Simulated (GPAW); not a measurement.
## Screening of a field by Ta2CCl2 MXene monolayer

How does Ta2CCl2 MXene monolayer screen a perpendicular field?

Main program and level: GPAW 26.7.0; GPAW, PAW setups; layer in a repeated cell with vacuum, relaxation of atoms and in-plane cell, in the first sound run; inputs show where later runs differ.

## (1) Set-up

The cell holds 5 atoms: 2 Cl, 2 Ta and 1 C. Cell: a = 3.226 Å, b = 3.226 Å, c = 22.029 Å, α = 90.0°, β = 90.0°, γ = 120.0°. Vacuum lies along c.

## (2) Relaxation

Forces are removed first; all later runs use this geometry.

run.py reads:

```python
import json
import numpy as np
from ase import Atoms
from ase.filters import FrechetCellFilter
from ase.optimize import BFGS
from gpaw import GPAW, PW

slab = Atoms(
    ['Cl', 'Ta', 'C', 'Ta', 'Cl'],
    positions=[
        [-0.00000, 1.86258, 8.00000],
        [1.61304, 0.93129, 9.74164],
        [0.00000, 0.00000, 11.01456],
        [-0.00000, 1.86258, 12.28749],
        [1.61304, 0.93129, 14.02913]],
    cell=[[3.22608, 0.0, 0.0], [-1.61304, 2.79387, 0.0], [0.0, 0.0, 22.0291]],
    pbc=[True, True, True])

slab.calc = GPAW(mode=PW(600), xc='PBE', kpts={'size': (12, 12, 1), 'gamma': True},
                 occupations={'name': 'fermi-dirac', 'width': 0.05}, nbands='160%',
                 convergence={'density': 1e-05}, maxiter=200,
                 symmetry={'tolerance': 1e-3}, txt='slab.txt')
result = {}
# The in-plane cell is free; stress needs a cell that repeats along all three vectors
path = []
opt = BFGS(FrechetCellFilter(slab, mask=[1, 1, 0, 0, 0, 1]), maxstep=0.2)
opt.attach(lambda: path.append((slab.get_potential_energy(), slab.positions.tolist(), slab.get_forces().tolist())))
result['relaxed'] = bool(opt.run(fmax=0.02, steps=45))
result['path'] = path
result['cell'] = slab.cell.tolist()
print('in-plane lattice', slab.cell.cellpar().round(4)[[0, 1, 5]])
energy = slab.get_potential_energy()
fermi = slab.calc.get_fermi_level()
v = slab.calc.get_electrostatic_potential().mean((0, 1)) - fermi
n = slab.calc.get_pseudo_density().mean((0, 1))
L = slab.cell[2, 2]
z = np.arange(len(v)) * L / len(v)
low, high = slab.positions[:, 2].min(), slab.positions[:, 2].max()
below, above = np.interp([low - 5.8, high + 5.8], z, v)
slopes = [np.interp(x, z, np.gradient(v, z)) for x in (low - 5.8, high + 5.8)]
eps = np.array([[slab.calc.get_eigenvalues(k, s) for k in range(len(slab.calc.get_ibz_k_points()))]
                for s in range(slab.calc.get_number_of_spins())]) - fermi
top, bottom = eps[eps < 0].max(), eps[eps > 0].min()
dipole = slab.get_dipole_moment()[2]
print(f'energy {energy:.4f} eV, Fermi level {fermi:.4f} eV, dipole {dipole:.5f} e A')
print(f'potential 5.8 A off the faces, from the Fermi level: lower {below:.4f} eV, upper {above:.4f} eV')
print(f'slope of the potential there: lower {slopes[0]:.5f}, upper {slopes[1]:.5f} eV/A')
print(f'nearest levels on the mesh: {top:.4f} and {bottom:.4f} eV')
print('magnetic moment', round(slab.get_magnetic_moment(), 3))
result.update(energy=energy, fermi=fermi, dipole=dipole, below=below, above=above, slopes=slopes, edges=[top, bottom],
              z=z.tolist(), v=v.tolist(), n=n.tolist(), positions=slab.positions.tolist(),
              forces=slab.get_forces(apply_constraint=False).tolist(), moments=slab.get_magnetic_moments().tolist())
json.dump(result, open('result.json', 'w'))
```

Started as:

```
$ OMP_NUM_THREADS=1 OPENBLAS_NUM_THREADS=1 python run.py
```

The program printed:

```text
Step          Energy          fmax
BFGS:    0      -36.267747        3.881988
BFGS:    1      -36.696185        3.019484
BFGS:    2      -36.626502        3.285098
BFGS:    3      -36.992811        0.571519
BFGS:    4      -37.006635        0.538372
BFGS:    5      -37.139559        0.122925
BFGS:    6      -37.140449        0.077740
BFGS:    7      -37.140806        0.059178
BFGS:    8      -37.141293        0.029762
BFGS:    9      -37.141533        0.016741
in-plane lattice [  3.3194   3.3194 120.    ]
energy -37.1360 eV, Fermi level 1.6991 eV, dipole 0.00047 e A
potential 5.8 A off the faces, from the Fermi level: lower 3.6555 eV, upper 3.6536 eV
slope of the potential there: lower 0.00042, upper 0.00040 eV/A
nearest levels on the mesh: -0.2307 and 0.0479 eV
magnetic moment 0.0
```

Elapsed: 9.7 min, on 1 thread of Intel Xeon Platinum 8488C (Sapphire Rapids), shared host; peak memory 0.46 GiB.

Numbers from this step:

```
dipole along the normal                    : 4.73e-4 e·Å
levels nearest the Fermi level on the mesh : -0.2307, 0.04792 eV from the Fermi level
```

Electrostatic potential energy of an electron (without an applied field's), less the Fermi level, planar mean against z:

z (Å), electrostatic potential energy of an electron (without an applied field's), less the Fermi level, planar mean (eV) and a bar from the least value:
```
      0.0        3.7 ##############################
      0.5        3.7 ##############################
      1.0        3.7 ##############################
      1.5        3.7 ##############################
      2.0        3.7 ##############################
      2.5        3.7 ##############################
      3.0        3.7 ##############################
      3.5        3.7 ##############################
      4.0        3.7 ##############################
      4.5        3.7 ##############################
      5.0        3.7 ##############################
      5.5        3.6 ##############################
      6.0        3.6 ##############################
      6.5        3.5 ##############################
      7.0        2.7 #############################
      7.5       -1.8 ########################
      8.0      -16.5 ######
      8.5      -10.2 ##############
      9.0       -4.9 ####################
      9.5      -13.9 #########
     10.0      -21.7 
     10.5      -13.0 ##########
     11.0      -13.9 #########
     11.5      -12.7 ###########
     12.0      -21.6 
     12.5      -14.7 ########
     13.0       -5.1 ####################
     13.5       -9.4 ###############
     14.0      -17.2 #####
     14.5       -2.3 #######################
     15.0        2.5 #############################
     15.5        3.4 ##############################
     16.0        3.6 ##############################
     16.5        3.6 ##############################
     17.0        3.7 ##############################
     17.5        3.7 ##############################
     18.0        3.7 ##############################
     18.5        3.7 ##############################
     19.0        3.7 ##############################
     19.5        3.7 ##############################
     20.0        3.7 ##############################
     20.5        3.7 ##############################
     21.0        3.7 ##############################
     21.5        3.7 ##############################
```

The pseudo valence density, planar mean oscillates, so the rows of the table below give means over windows of 1.59 Å about each position, cut where the curve ends. Its maxima inside the range that stand out by 2 % of the span (Å: e/Å³): 8.5: 0.525, 10.0: 1.23, 12.0: 1.23, 13.6: 0.525. Its minima: 9.0: 0.322, 11.1: 0.622, 13.0: 0.322.

Pseudo valence density, planar mean against z; means over each step:

```csv
z (Å),"pseudo valence density, planar mean (e/Å³)"
3.98,9.5e-6
5.57,0.00137
7.16,0.181
8.75,0.449
10.34,0.864
11.93,0.853
13.52,0.436
15.11,0.114
16.70,6.5e-4
18.29,5.0e-6
```

The relaxation lowered the energy of the cell by 0.882 eV (energies extrapolated to zero smearing; the optimiser's log prints free energies). The largest force left on a free atom is 0.017 eV/Å.

## (3) Plane waves, PBE

With the geometry fixed, the planar mean of the potential gives the vacuum level on each side.

This step: GPAW, PAW setups; slab in vacuum (GPAW 26.7.0).

The cell differs from the one that the last finished run ended in (c 22.029 → 21.763 Å).

Edit run.py of step 2 so:

```diff
@@ -3,4 +3,2 @@
 from ase import Atoms
-from ase.filters import FrechetCellFilter
-from ase.optimize import BFGS
 from gpaw import GPAW, PW
@@ -10,23 +8,16 @@
     positions=[
-        [-0.00000, 1.86258, 8.00000],
-        [1.61304, 0.93129, 9.74164],
-        [0.00000, 0.00000, 11.01456],
-        [-0.00000, 1.86258, 12.28749],
-        [1.61304, 0.93129, 14.02913]],
-    cell=[[3.22608, 0.0, 0.0], [-1.61304, 2.79387, 0.0], [0.0, 0.0, 22.0291]],
-    pbc=[True, True, True])
+        [0.00000, 1.91648, 8.00000],
+        [1.65972, 0.95824, 9.81237],
+        [0.00000, 0.00000, 10.88157],
+        [0.00000, 1.91648, 11.95078],
+        [1.65972, 0.95824, 13.76315]],
+    cell=[[3.31943, 0.0, 0.0], [-1.65972, 2.87471, 0.0], [0.0, 0.0, 21.7631]],
+    pbc=[True, True, False])
 
-slab.calc = GPAW(mode=PW(600), xc='PBE', kpts={'size': (12, 12, 1), 'gamma': True},
+slab.calc = GPAW(mode=PW(500), xc='PBE', kpts={'size': (12, 12, 1), 'gamma': True},
                  occupations={'name': 'fermi-dirac', 'width': 0.05}, nbands='160%',
                  convergence={'density': 1e-05}, maxiter=200,
+                 poissonsolver={'dipolelayer': 'xy'},
                  symmetry={'tolerance': 1e-3}, txt='slab.txt')
 result = {}
-# The in-plane cell is free; stress needs a cell that repeats along all three vectors
-path = []
-opt = BFGS(FrechetCellFilter(slab, mask=[1, 1, 0, 0, 0, 1]), maxstep=0.2)
-opt.attach(lambda: path.append((slab.get_potential_energy(), slab.positions.tolist(), slab.get_forces().tolist())))
-result['relaxed'] = bool(opt.run(fmax=0.02, steps=45))
-result['path'] = path
-result['cell'] = slab.cell.tolist()
-print('in-plane lattice', slab.cell.cellpar().round(4)[[0, 1, 5]])
 energy = slab.get_potential_energy()
```

The program printed:

```text
energy -37.1089 eV, Fermi level 1.7643 eV, dipole 0.00081 e A
potential 5.8 A off the faces, from the Fermi level: lower 3.6627 eV, upper 3.6473 eV
slope of the potential there: lower -0.00004, upper 0.00004 eV/A
nearest levels on the mesh: -0.2306 and 0.0479 eV
magnetic moment 0.0
```

Wall time 64 s (1 thread); peak memory 0.27 GiB.

This step gave:

* dipole along the normal: 8.05e-4 e·Å
* levels nearest the Fermi level on the mesh: -0.2306, 0.04787 eV from the Fermi level
* upper work function: 3.647 eV
* lower work function: 3.663 eV

The electrostatic potential energy of an electron (without an applied field's), less the Fermi level, planar mean by z:

```csv
z (Å),"electrostatic potential energy of an electron (without an applied field's), less the Fermi level, planar mean (eV)"
0.0,3.65
0.5,3.66
1.0,3.66
1.5,3.66
2.0,3.66
2.5,3.66
3.0,3.66
3.5,3.66
4.0,3.66
4.5,3.66
5.0,3.66
5.5,3.65
6.0,3.61
6.5,3.37
7.0,2.09
7.5,-4.65
8.0,-18.4
8.5,-7.00
9.0,-6.19
9.5,-17.4
10.0,-20.3
10.5,-11.8
11.0,-13.3
11.5,-14.8
12.0,-21.8
12.5,-11.3
13.0,-4.63
13.5,-13.3
14.0,-13.2
14.5,-0.183
15.0,2.94
15.5,3.52
16.0,3.62
16.5,3.64
17.0,3.65
17.5,3.65
18.0,3.65
18.5,3.65
19.0,3.65
19.5,3.65
20.0,3.65
20.5,3.65
21.0,3.65
21.5,3.65
```

The pseudo valence density, planar mean oscillates, so the rows of the table below give means over windows of 1.45 Å about each position, cut where the curve ends. Its maxima inside the range that stand out by 2 % of the span (Å: e/Å³): 8.3: 0.523, 9.8: 1.26, 12.0: 1.26, 13.4: 0.523. Its minima: 8.9: 0.318, 10.9: 0.621, 12.9: 0.318.

The pseudo valence density, planar mean by z; means over each step:

```csv
z (Å),"pseudo valence density, planar mean (e/Å³)"
3.62,4.5e-6
5.07,3.6e-4
6.52,0.0478
7.97,0.441
9.42,0.750
10.87,0.693
12.32,0.755
13.77,0.442
15.22,0.0500
16.67,3.8e-4
18.12,4.7e-6
```

The potential is flat to 4.5e-5 eV/Å where it is read, so the vacuum is wide enough.

## (4) Field on

A uniform field along the normal polarises the slab; the atoms stay fixed, so this is the electronic response alone.

Edit run.py of step 3 so:

```diff
@@ -4,2 +4,3 @@
 from gpaw import GPAW, PW
+from gpaw.external import ConstantElectricField
 
@@ -20,2 +21,3 @@
                  poissonsolver={'dipolelayer': 'xy'},
+                 external=ConstantElectricField(-0.2, [0, 0, 1]),
                  symmetry={'tolerance': 1e-3}, txt='slab.txt')
```

The program printed:

```text
energy -37.1165 eV, Fermi level 1.7623 eV, dipole -0.07654 e A
potential 5.8 A off the faces, from the Fermi level: lower 2.9324 eV, upper 4.3838 eV
slope of the potential there: lower -0.00038, upper -0.00029 eV/A
nearest levels on the mesh: -0.2306 and 0.0480 eV
magnetic moment 0.0
```

It took 4 min on 1 thread; peak memory 0.59 GiB.

This step gave:

```yaml
dipole_along_the_normal: -0.07654 e·Å
levels_nearest_the_fermi_level_on_the_mesh: -0.2306, 0.04804 eV from the Fermi level
potential_below_the_slab_the_applied_field_s_own_ramp_left_out: 2.932 eV from the Fermi level
potential_above_the_slab_the_applied_field_s_own_ramp_left_out: 4.384 eV from the Fermi level
```

Table of electrostatic potential energy of an electron (without an applied field's), less the Fermi level, planar mean by z:

```csv
z (Å),"electrostatic potential energy of an electron (without an applied field's), less the Fermi level, planar mean (eV)"
0.0,3.66
0.5,2.93
1.0,2.93
1.5,2.93
2.0,2.93
2.5,2.93
3.0,2.93
3.5,2.93
4.0,2.93
4.5,2.93
5.0,2.93
5.5,2.92
6.0,2.88
6.5,2.66
7.0,1.40
7.5,-5.28
8.0,-19.0
8.5,-7.46
9.0,-6.55
9.5,-17.7
10.0,-20.4
10.5,-11.9
11.0,-13.3
11.5,-14.7
12.0,-21.5
12.5,-10.9
13.0,-4.23
13.5,-12.8
14.0,-12.6
14.5,0.478
15.0,3.65
15.5,4.24
16.0,4.35
16.5,4.38
17.0,4.38
17.5,4.38
18.0,4.38
18.5,4.38
19.0,4.38
19.5,4.38
20.0,4.38
20.5,4.38
21.0,4.38
21.5,4.18
```

Force by atom:

```csv
atom,x (eV/Å),y (eV/Å),z (eV/Å),size
Cl1,0.0000,0.0000,0.0381,0.0381
Ta2,-0.0001,0.0000,-0.0256,0.0256
C3,0.0001,0.0001,0.0047,0.0047
Ta4,0.0000,-0.0001,-0.0565,0.0565
Cl5,0.0000,0.0000,0.0394,0.0394
```

The dipole is now -0.0765 e Å, against 8.1e-4 in the run without a field.

## (5) Field on

Edit run.py of step 4 so:

```diff
@@ -21,3 +21,3 @@
                  poissonsolver={'dipolelayer': 'xy'},
-                 external=ConstantElectricField(-0.2, [0, 0, 1]),
+                 external=ConstantElectricField(-0.1, [0, 0, 1]),
                  symmetry={'tolerance': 1e-3}, txt='slab.txt')
```

The program printed:

```text
energy -37.1108 eV, Fermi level 1.7638 eV, dipole -0.03826 e A
potential 5.8 A off the faces, from the Fermi level: lower 3.2930 eV, upper 4.0185 eV
slope of the potential there: lower -0.00021, upper -0.00012 eV/A
nearest levels on the mesh: -0.2306 and 0.0479 eV
magnetic moment 0.0
```

It took 4.3 min on 1 thread; peak memory 0.59 GiB.

This step gave:

```
dipole along the normal                                         : -0.03826 e·Å
levels nearest the Fermi level on the mesh                      : -0.2306, 0.04791 eV from the Fermi level
potential below the slab, the applied field's own ramp left out : 3.293 eV from the Fermi level
potential above the slab, the applied field's own ramp left out : 4.019 eV from the Fermi level
```

The electrostatic potential energy of an electron (without an applied field's), less the Fermi level, planar mean oscillates, so the rows of the table below give means over windows of 1.72 Å about each position, cut where the curve ends. Its maxima inside the range that stand out by 2 % of the span (Å: eV): 8.8: -4.79, 10.5: -11.8, 11.2: -11.7, 13.0: -4.40. Its minima: 8.0: -18.8, 9.8: -22.1, 10.9: -14.0, 12.0: -21.9, 13.8: -18.2.

Electrostatic potential energy of an electron (without an applied field's), less the Fermi level, planar mean against z; means over each step:

z (Å), electrostatic potential energy of an electron (without an applied field's), less the Fermi level, planar mean (eV) and a bar from the least value:
```
     0.86        3.3 #############################
     2.58        3.3 #############################
     4.30        3.3 #############################
     6.02        3.1 #############################
     7.74       -8.1 ###########
     9.46      -13.8 ##
    11.18      -14.9 
    12.90      -11.0 ######
    14.62       -2.2 ####################
    16.34        4.0 ##############################
    18.06        4.0 ##############################
    19.78        4.0 ##############################
    21.50        4.0 ##############################
```

The dipole is now -0.0383 e Å, against 8.1e-4 in the run without a field.

## (6) Field on

Edit run.py of step 5 so:

```diff
@@ -21,3 +21,3 @@
                  poissonsolver={'dipolelayer': 'xy'},
-                 external=ConstantElectricField(-0.1, [0, 0, 1]),
+                 external=ConstantElectricField(-0.05, [0, 0, 1]),
                  symmetry={'tolerance': 1e-3}, txt='slab.txt')
```

The program printed:

```text
energy -37.1094 eV, Fermi level 1.7642 eV, dipole -0.01913 e A
potential 5.8 A off the faces, from the Fermi level: lower 3.4738 eV, upper 3.8365 eV
slope of the potential there: lower -0.00013, upper -0.00004 eV/A
nearest levels on the mesh: -0.2306 and 0.0479 eV
magnetic moment 0.0
```

The job ended after 4.1 min (1 thread; peak memory 0.59 GiB).

## (7) Field on

Edit run.py of step 6 so:

```diff
@@ -21,3 +21,3 @@
                  poissonsolver={'dipolelayer': 'xy'},
-                 external=ConstantElectricField(-0.05, [0, 0, 1]),
+                 external=ConstantElectricField(0.05, [0, 0, 1]),
                  symmetry={'tolerance': 1e-3}, txt='slab.txt')
```

The program printed:

```text
energy -37.1094 eV, Fermi level 1.7642 eV, dipole 0.01913 e A
potential 5.8 A off the faces, from the Fermi level: lower 3.8365 eV, upper 3.4738 eV
slope of the potential there: lower 0.00004, upper 0.00013 eV/A
nearest levels on the mesh: -0.2306 and 0.0479 eV
magnetic moment 0.0
```

The job ended after 4.2 min (1 thread; peak memory 0.59 GiB).

Electrostatic potential energy of an electron (without an applied field's), less the Fermi level, planar mean against z:

```csv
z (Å),"electrostatic potential energy of an electron (without an applied field's), less the Fermi level, planar mean (eV)"
0.0,3.66
0.5,3.84
1.0,3.84
1.5,3.84
2.0,3.84
2.5,3.84
3.0,3.84
3.5,3.84
4.0,3.84
4.5,3.84
5.0,3.83
5.5,3.82
6.0,3.78
6.5,3.54
7.0,2.25
7.5,-4.51
8.0,-18.3
8.5,-6.90
9.0,-6.10
9.5,-17.3
10.0,-20.2
10.5,-11.8
11.0,-13.3
11.5,-14.9
12.0,-21.8
12.5,-11.3
13.0,-4.72
13.5,-13.4
14.0,-13.4
14.5,-0.339
15.0,2.78
15.5,3.34
16.0,3.45
16.5,3.47
17.0,3.47
17.5,3.47
18.0,3.47
18.5,3.47
19.0,3.47
19.5,3.47
20.0,3.47
20.5,3.47
21.0,3.47
21.5,3.53
```

## (8) Field on

Edit run.py of step 7 so:

```diff
@@ -21,3 +21,3 @@
                  poissonsolver={'dipolelayer': 'xy'},
-                 external=ConstantElectricField(0.05, [0, 0, 1]),
+                 external=ConstantElectricField(0.1, [0, 0, 1]),
                  symmetry={'tolerance': 1e-3}, txt='slab.txt')
```

The program printed:

```text
energy -37.1108 eV, Fermi level 1.7638 eV, dipole 0.03826 e A
potential 5.8 A off the faces, from the Fermi level: lower 4.0185 eV, upper 3.2930 eV
slope of the potential there: lower 0.00012, upper 0.00021 eV/A
nearest levels on the mesh: -0.2306 and 0.0479 eV
magnetic moment 0.0
```

It took 4.1 min on 1 thread; peak memory 0.59 GiB.

The electrostatic potential energy of an electron (without an applied field's), less the Fermi level, planar mean oscillates, so the rows of the table below give means over windows of 1.72 Å about each position, cut where the curve ends. Its maxima inside the range that stand out by 2 % of the span (Å: eV): 8.8: -4.40, 10.5: -11.7, 11.2: -11.8, 13.0: -4.79. Its minima: 8.0: -18.2, 9.8: -21.9, 10.9: -14.0, 12.0: -22.1, 13.8: -18.8.

Table of electrostatic potential energy of an electron (without an applied field's), less the Fermi level, planar mean by z; means over each step:

```csv
z (Å),"electrostatic potential energy of an electron (without an applied field's), less the Fermi level, planar mean (eV)"
0.86,3.98
2.58,4.02
4.30,4.02
6.02,3.83
7.74,-7.54
9.46,-13.5
11.18,-14.9
12.90,-11.4
14.62,-2.81
16.34,3.27
18.06,3.29
19.78,3.29
21.50,3.33
```

The dipole is now 0.0383 e Å, against 8.1e-4 in the run without a field.

[end of part 1 of 2]

[Logs are printed without paths, hosts, clocks, repeated set-up lines and the standing remarks that a program may print on its own settings, such as how far it seeks lower states.]

[Hosts, paths, dates, database ids (printed as entryN), source tags and the programs' standing remarks are cut or masked in the printed files.]
